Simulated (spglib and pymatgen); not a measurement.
```
CELL_PARAMETERS angstrom
      0.00000     4.37765     4.37765
      4.37765     0.00000     4.37765
      4.37765     4.37765     0.00000
ATOMIC_POSITIONS crystal
  K  0.25000 0.25000 0.25000
  K  0.75000 0.75000 0.75000
  Ag 0.50000 0.50000 0.50000
  Rh 0.00000 0.00000 0.00000
  F  0.23131 0.23131 0.76869
  F  0.76869 0.76869 0.23131
  F  0.76869 0.23131 0.23131
  F  0.23131 0.76869 0.76869
  F  0.23131 0.76869 0.23131
  F  0.76869 0.23131 0.76869
```

Q: Compute the reciprocal basis b1, b2, b3 (a_i·b_j = 2π δ_ij).

A: rows in 1/Å:
```
-0.7176   0.7176   0.7176
 0.7176  -0.7176   0.7176
 0.7176   0.7176  -0.7176
```

Zone volume 1.478 Å⁻³.

Q: Reduce the Γ-centred 6×6×6 Monkhorst–Pack mesh by symmetry and time reversal: how many points are left?

A: 16 of 216.

Structure: Materials Project mp-1111950, relaxed with DFT. (spglib and pymatgen; tolerance 0.01 Å.)
